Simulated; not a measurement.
# How a calculation on YN (Pnma, 8 atoms in the cell) responds to its settings

```cif
data_N4Y4
_chemical_formula_sum 'Y4 N4'
_space_group_name_H-M_alt 'Pnma'
_space_group_IT_number 62
_space_group_name_Hall '-P 2ac 2n'
_cell_length_a 9.55602
_cell_length_b 3.32225
_cell_length_c 3.92463
_cell_angle_alpha 90.000
_cell_angle_beta 90.000
_cell_angle_gamma 90.000
loop_
_space_group_symop_operation_xyz
  'x, y, z'
  '-x, -y, -z'
  '-x+1/2, -y, z+1/2'
  'x+1/2, y, -z+1/2'
  'x+1/2, -y+1/2, -z+1/2'
  '-x+1/2, y+1/2, z+1/2'
  '-x, y+1/2, -z'
  'x, -y+1/2, z'
loop_
_atom_site_label
_atom_site_type_symbol
_atom_site_symmetry_multiplicity
_atom_site_Wyckoff_symbol
_atom_site_fract_x
_atom_site_fract_y
_atom_site_fract_z
_atom_site_occupancy
Y1 Y 4 c 0.12210 0.25000 0.12770 1
N1 N 4 c 0.15050 0.75000 0.49770 1
```

Base run A: PBE, self-consistent single point.

Its settings: basis.ecutwfc = 30.9 Ry; kpoints.mp_grid.grid = 2 5 5; hamiltonian.xc = pbe; hamiltonian.pseudopotentials = {kind: paw} (the program's default PAW files); scf.occupations.method = methfessel_paxton; scf.occupations.width = 0.0037 Ry.

The starting cell was generated: these elements placed on a structure prototype, without a prior relaxation; it need not be a known phase or ordering of this composition. In the base run, forces exceed 1 eV/Å. The program's pressure includes its estimate of the finite-basis (Pulay) stress.

ΔF is the free energy per atom less that of run A. A dash stands where there is no value to compare (another energy zero or no entropy term, no result, no spin, no clean gap, or a mesh too coarse for one). Absolute energies have different zeros for different potentials, functionals, Hubbard and dispersion terms and are not compared across them.

In some runs the Pulay estimate is large (up to 9 GPa), a sign of a cutoff far from converged.

```csv
run,change,ΔF (meV/atom),pressure (GPa),largest force (eV/Å),gap on the mesh (eV),k-points
A,base,0.00,2.05,2.372,1.108,18
B,kpoints.mp_grid.grid: 2 5 5 → 2 4 3; hamiltonian.xc: pbe → hse06 [HSE06],–,-0.94,2.804,2.412,12
C,kpoints.mp_grid.grid: 2 5 5 → 2 4 3,3.1,2.04,2.364,1.505,12
D,kpoints.mp_grid.grid: 2 5 5 → 2 5 4; hamiltonian.xc: pbe → hse06 [HSE06],–,-0.94,2.806,1.887,18
E,kpoints.mp_grid.grid: 2 5 5 → 2 5 4,-0.11,2.04,2.366,1.031,18
F,hamiltonian.xc: pbe → hse06 [HSE06],–,-0.93,2.809,1.949,18
G,kpoints.mp_grid.grid: 2 5 5 → 2 4 3; hamiltonian.xc: pbe → pbe0 [PBE0],–,-0.93,2.807,3.106,12
H,kpoints.mp_grid.grid: 2 5 5 → 2 5 4; hamiltonian.xc: pbe → pbe0 [PBE0],–,-0.92,2.809,2.574,18
I,hamiltonian.xc: pbe → pbe0 [PBE0],–,-0.91,2.812,2.637,18
J,basis.ecutwfc: 30.9 Ry → 21.7 Ry; kpoints.mp_grid.grid: 2 5 5 → 2 5 4; hamiltonian.xc: pbe → hse06 [HSE06],–,-0.64,2.783,1.885,18
K,kpoints.mp_grid.grid: 2 5 5 → 2 5 4; hamiltonian.xc: pbe → b3lyp [B3LYP],–,3.16,2.653,2.295,18
L,kpoints.mp_grid.grid: 2 5 5 → 2 5 4; hamiltonian.xc: pbe → hse06; kpoints.mp_grid.shift: default → 0.5 0.5 0.5 [HSE06],–,-0.94,2.803,2.449,6
M,kpoints.mp_grid.grid: 2 5 5 → 2 5 4; hamiltonian.xc: pbe → hse06; hamiltonian.dispersion: default → d3bj [HSE06-D3BJ],–,-5.39,2.797,1.887,18
```

Run E against A: The free energy stays essentially unchanged (within 1 meV/atom), the pressure moves little (2.05 to 2.04 GPa), the largest force hardly changes (2.372 to 2.366 eV/Å) and the gap on the mesh goes from 1.108 to 1.031 eV.

Run D against A: The pressure goes from 2.05 to -0.94 GPa, the largest force goes from 2.372 to 2.806 eV/Å and the gap on the mesh goes from 1.108 to 1.887 eV.

Keys are those of the program.
